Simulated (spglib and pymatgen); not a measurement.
## ScCd₃ structure problem

An unreduced description of a crystal follows.

```xyz
8
Lattice="-1.0725 6.0725 -1.5331 2.6267 5.1755 5.4943 1.9790 -4.0952 -4.4371" Properties=species:S:1:pos:R:3 pbc="T T T"
Cd     1.7927     9.2861     3.8428
Cd     1.9751     2.9639    -1.6047
Cd     2.5138    -0.0863    -0.8346
Cd     1.5197     1.9707     1.3942
Cd     3.3163     4.1977     2.4045
Cd     2.7776     7.2479     1.6345
Sc     2.3267     6.2515     4.6173
Sc     0.9857     5.0054     0.6196
```

Question: Find the space group, the conventional cell and the occupied Wyckoff positions.

Answer: Hexagonal, point group 6/mmm, Pearson symbol hP8; the primitive cell holds 8 atoms. Sites, in one of the equivalent choices of origin:

Space group P6₃/mmc (No. 194); a = b = 6.3542 Å, c = 4.8475 Å, α = β = 90.00°, γ = 120.00°

```tsv
atom	site	symmetry	x	y	z
Sc	2c	-6m2	0.3333	0.6667	0.2500
Cd	6h	mm2	0.3318	0.1659	0.2500
```

Coordinates from mp-30494 of the Materials Project (computed, not measured). By spglib and pymatgen, symprec 0.01 Å.
